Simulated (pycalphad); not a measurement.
Source of the numbers: pycalphad with the COST 507 light-alloy database (1999); pressure 1 atm. The data set is of 1999 and partly superseded. Kinetics are ignored, which matters at the lower temperatures.

# Cu-63.45Y (at.%): equilibrium cooling sequence

```tsv
T (°C)	phases above	phases below
817.3	LIQUID	CUY + LIQUID
796.8	CUY + LIQUID	CUY + HCP_A3
```

Changes were sought between steps of 40 K, so a narrower field can be missed.

Database names, with the compositions (at.%) that they take in these runs: CUY: Cu 50 Y 50. HCP_A3 is hcp.
